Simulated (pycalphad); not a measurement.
Computed with pycalphad from the COST 507 light-alloy database (1999), at 1 atm. No gas phase is included, though pure Mg would boil below 1410 K. The data set is of 1999 and partly superseded. Phase fractions are per mole of atoms.

**Question.** Give the equilibrium state of Fe-0.8448Mg (wt.%) at 610 K.

**Answer.** bcc, fraction 0.981, with <0.01 Mg wt.%; hcp, fraction 0.019, with >99.99 Mg wt.%.

**Question.** Give the equilibrium state of Fe-0.8448Mg (wt.%) at 1410 K.

**Answer.** 
```
T = 1410.00 K, P = 101325 Pa, N = 1 mol of atoms
G = -73461 J/mol, H = 42601 J/mol, S = 82.31 J/(mol K)  (SER reference)
chemical potentials (J/mol): Fe -73316, Mg -80852
phase             fraction      x(Fe)      x(Mg)
FCC_A1              0.9831     0.9976     0.0024
LIQUID              0.0169     0.0028     0.9972
```

FCC_A1 is fcc.
